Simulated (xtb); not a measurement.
xtb input (GFN2-xTB):

```bash
xtb mol.xyz --gfn 2 --sp --chrg -1 --uhf 0
```
mol.xyz:
```
5

C     -1.15878554    -0.23099395    -0.04654759
Si     0.47520641     0.09472832     0.01908870
H     -2.20799381    -0.44014462    -0.08869354
H      1.49426260    -0.96659357     0.10401088
H      1.01355473     1.46650544    -0.00327365
```

End of the output:

```
         :::::::::::::::::::::::::::::::::::::::::::::::::::::
         ::                     SUMMARY                     ::
         :::::::::::::::::::::::::::::::::::::::::::::::::::::
         :: total energy              -5.396401723358 Eh    ::
         :: gradient norm              0.039724639756 Eh/a0 ::
         :: HOMO-LUMO gap              2.206037846851 eV    ::
         ::.................................................::
         :: SCC energy                -5.492075413640 Eh    ::
         :: -> isotropic ES            0.146260229232 Eh    ::
         :: -> anisotropic ES          0.024519225063 Eh    ::
         :: -> anisotropic XC         -0.008342215362 Eh    ::
         :: -> dispersion             -0.003501249731 Eh    ::
         :: repulsion energy           0.095673690283 Eh    ::
         :: add. restraining           0.000000000000 Eh    ::
         :: total charge              -1.000000000000 e     ::
         :::::::::::::::::::::::::::::::::::::::::::::::::::::

           -------------------------------------------------
          |                Property Printout                |
           -------------------------------------------------

    * Orbital Energies and Occupations

         #    Occupation            Energy/Eh            Energy/eV
      -------------------------------------------------------------
         1        2.0000           -0.3741137             -10.1802
         2        2.0000           -0.2234162              -6.0795
         3        2.0000           -0.1805742              -4.9137
         4        2.0000           -0.1469220              -3.9980
         5        2.0000           -0.0317683              -0.8645
         6        2.0000           -0.0091585              -0.2492 (HOMO)
         7                          0.0719119               1.9568 (LUMO)
         8                          0.1508884               4.1059
         9                          0.1565216               4.2592
        10                          0.2349728               6.3939
        11                          0.2414936               6.5714
        12                          0.3289019               8.9499
        13                          0.5193165              14.1313
        14                          0.8358773              22.7454
Note: The following floating-point exceptions are signalling: IEEE_DENORMAL
normal termination of xtb
        15                          1.0040030              27.3203
        16                          1.3476649              36.6718
      -------------------------------------------------------------
                  HL-Gap            0.0810704 Eh            2.2060 eV
             Fermi-level            0.0313767 Eh            0.8538 eV

     #   Z          covCN         q      C6AA      α(0)
     1   6 C        1.814    -0.436    45.742    10.928
     2  14 Si       2.718     0.078   194.806    30.653
     3   1 H        0.926    -0.080     4.898     3.461
     4   1 H        0.915    -0.281    19.544     6.915
     5   1 H        0.915    -0.281    19.544     6.915

 Mol. C6AA /au·bohr⁶  :        989.203195
 Mol. C8AA /au·bohr⁸  :      36471.308390
 Mol. α(0) /au        :         58.871272

Wiberg/Mayer (AO) data.
largest (>0.10) Wiberg bond orders for each atom

 ---------------------------------------------------------------------------
     #   Z sym  total        # sym  WBO       # sym  WBO       # sym  WBO
 ---------------------------------------------------------------------------
     1   6 C    3.741 --     2 Si   2.690     3 H    0.963
     2  14 Si   4.356 --     1 C    2.690     4 H    0.820     5 H    0.820
     3   1 H    0.994 --     1 C    0.963
     4   1 H    0.921 --     2 Si   0.820
     5   1 H    0.921 --     2 Si   0.820
 ---------------------------------------------------------------------------

Topologies differ in total number of bonds
Writing topology from bond orders to xtbtopo.mol

molecular dipole:
                 x           y           z       tot (Debye)
 q only:        0.024       0.005       0.001
   full:        1.124       0.224       0.045       2.916
molecular quadrupole (traceless):
                xx          xy          yy          xz          yz          zz
 q only:       -5.062      -1.084       0.119      -0.435       0.118       4.943
  q+dip:        0.400       0.384      -1.474      -0.045       0.107       1.074
   full:       -2.918      -0.387      -1.097      -0.314       0.160       4.015

           -------------------------------------------------
          | TOTAL ENERGY               -5.396401723358 Eh   |
          | GRADIENT NORM               0.039724639756 Eh/α |
          | HOMO-LUMO GAP               2.206037846851 eV   |
           -------------------------------------------------

------------------------------------------------------------------------
------------------------------------------------------------------------
 total:
 SCF:
```

This state (charge -1, singlet) is run at the relaxed geometry of the species with charge 0 and multiplicity 2.
